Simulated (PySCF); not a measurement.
Gas-phase reaction: 2 SiCl + O3 = SiOCl2 + SiO2

Method: PySCF energies (xtb for GFN2) plus ideal-gas RRHO corrections (1 bar). † marks an energy on the PBE0/def2-TZVP geometry and frequencies; other levels use their own. MP2 freezes the core. 6-31G* has spherical d functions here. Open shells (unrestricted): SiCl (multiplicity 2); the rest are closed-shell singlets. GFN2 has no spin-polarisation term. Spin-orbit splitting is ignored; it lowers the true energy and changes the entropy of SiCl. B3LYP is the form with VWN-RPA correlation. SiOCl2: computed as isolated molecules; such fragments, hydroxides, amides, oligomers or adducts are transient or little studied in the gas. MP2 isn't extrapolated to the basis-set limit. Strong static correlation: O3.

```tsv
level	ΔH°(298 K), kJ
B3LYP/6-31G*	-1040
BLYP/def2-TZVP†	-1090
GFN2-xTB	…
HF/def2-TZVP†	…
MP2/def2-SVP†	-1126
MP2/def2-TZVPP†	…
PBE0/def2-SVP†	-1043
PBE0/def2-TZVP	…
LDA/def2-TZVP†	-1142
ωB97M-V/def2-TZVP†	-1184
```

**Question.** Some entries are withheld; supply them.

**Answer.** 
- GFN2-xTB, ΔH°(298 K), kJ: -1575
- HF/def2-TZVP†, ΔH°(298 K), kJ: -1180
- MP2/def2-TZVPP†, ΔH°(298 K), kJ: -1232
- PBE0/def2-TZVP, ΔH°(298 K), kJ: -1126
